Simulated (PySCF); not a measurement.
Gas-phase reaction: TeF4 + F2 = TeF6

Computed with PySCF and rigid-rotor harmonic-oscillator thermochemistry at 1 bar. † marks an energy on the PBE0/def2-TZVP geometry and frequencies. MP2 and CCSD(T) freeze the core. All species are closed-shell singlets. Te: scalar-relativistic def2 core potential, no spin-orbit coupling. MP2 isn't extrapolated to the basis-set limit; its ΔH°(298 K) is -412.4 kJ in def2-SVP and -453.4 kJ in def2-TZVPP. CCSD(T) isn't extrapolated to the basis-set limit. The harmonic model lacks anharmonicity and excited electronic states, which grow with temperature; levels with a mode under 35 cm⁻¹ are left out.

ΔH° and ΔS° at 298 K: BLYP/def2-TZVP† -338 kJ, -193 J/K; CCSD(T)/def2-SVP† -368 kJ, -193 J/K; HF/def2-TZVP† -467 kJ, -193 J/K; M06-2X/def2-TZVP† -467 kJ, -193 J/K; MP2/def2-TZVPP† -453 kJ, -193 J/K.

**Question.** With the heat capacities included, give log10 K (1 bar) at 1200, 1400, 1800, 2000, 2500 K from BLYP/def2-TZVP†, CCSD(T)/def2-SVP†, HF/def2-TZVP†, M06-2X/def2-TZVP†, MP2/def2-TZVPP†.

**Answer.** 
```
T (K)  BLYP/def2-TZVP†  CCSD(T)/def2-SVP†  HF/def2-TZVP†  M06-2X/def2-TZVP†  MP2/def2-TZVPP†
-----  ---------------  -----------------  -------------  -----------------  ---------------
1200               4.9                6.2           10.5               10.5              9.9
1400               2.9                4.0            7.7                7.7              7.2
1800               0.2                1.0            3.9                3.9              3.5
2000              -0.8                0.0            2.6                2.6              2.2
2500              -2.4               -1.8            0.3                0.3              0.0
```
